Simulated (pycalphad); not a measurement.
CALPHAD calculation (pycalphad, COST 507 light-alloy database (1999)), 1 atm. These are 1990s assessments: newer ones move some temperatures and phases.

### Question
How does the equilibrium phase assembly of Al-28Sn (at.%) change on cooling from 1600 K to 350 K?

### Answer
```
T (K)  phases above    phases below
-----  ------------  --------------
864.3        liquid    fcc + liquid
502.0  fcc + liquid  bct (Sn) + fcc
```
Changes were sought between steps of 50 K, so a narrower field can be missed.
